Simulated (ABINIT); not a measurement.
ABINIT 10.0.3, DFT, PBE, plane waves, JTH v2.0 PBE PAW: SrSi2, atoms displaced (from the phase in space group 212, mp-496) (Si8Sr4), 12 atoms. Basis and mesh were picked for this test and aren't claimed converged.

cell: 6.54, 6.54, 6.54 Å; 90, 90, 90°
distance to the nearest atom: 2.30 to 3.24 Å
task: scf
ecut: 15 Ha
pawecutdg: 30 Ha
nband: 40
k mesh (ngkpt): 2×2×2
shiftk: 0×0×0
nstep: 100
tolvrs: 1e-09
occopt: 7
tsmear: 0.002 Ha
diemac: 12
prtwf: 0
prtden: 0
iscf: 17 (default)
npulayit: 7 (default)
diemix: 0.7 (default)
dielng: 1.07748 (default)
kptopt: 1 (default)
k-points after symmetry: 8
bands: 40
symmetry operations: 1

One run each.

All on 2 ranks. Base settings, kept where nothing else is said: paral_kgb = 1, np_spkpt = 2, npband = 1, npfft = 1, bandpp = 40, wfoptalg = 114, nline = 4 (default), istwfk = set by the k-point (default), rmm_diis = 0 (default), nbdbuf = 0 (default). The settings tried:
- nbdbuf = -10
- nline = 2
- the base settings
- bandpp = 2
- rmm_diis = 2
- wfoptalg = 111, nline = 6, istwfk = *1
- rmm_diis = 1
- paral_kgb = 0, wfoptalg = 10 (default), rmm_diis = 1
- bandpp = 10
- nline = 3
- bandpp = 4
- wfoptalg = 111, istwfk = *1
- nline = 8
- paral_kgb = 0, wfoptalg = 10 (default), nline = 2
- nline = 6

Task: Predict which of these converge in the fewest SCF iterations.

Result: Fewest SCF iterations, with those close behind: the base settings (10); nline = 6 (10); nline = 8 (10); nbdbuf = -10 (10); bandpp = 10 (12). Most among those that reach the base run's result: wfoptalg = 111, istwfk = *1 (64). All converged.

```tsv
setting	SCF iterations	end
the base settings	10	converged
nline = 6	10	converged
nline = 8	10	converged
nbdbuf = -10	10	converged
bandpp = 10	12	converged
bandpp = 4	14	converged
nline = 3	14	converged
bandpp = 2	18	converged
rmm_diis = 2	21	converged
rmm_diis = 1	25	converged
wfoptalg = 111, nline = 6, istwfk = *1	28	converged
nline = 2	30	converged
paral_kgb = 0, wfoptalg = 10 (default), rmm_diis = 1	36	converged
paral_kgb = 0, wfoptalg = 10 (default), nline = 2	52	converged
wfoptalg = 111, istwfk = *1	64	converged
```

An iteration's cost differs between solvers, so these counts don't give the time.
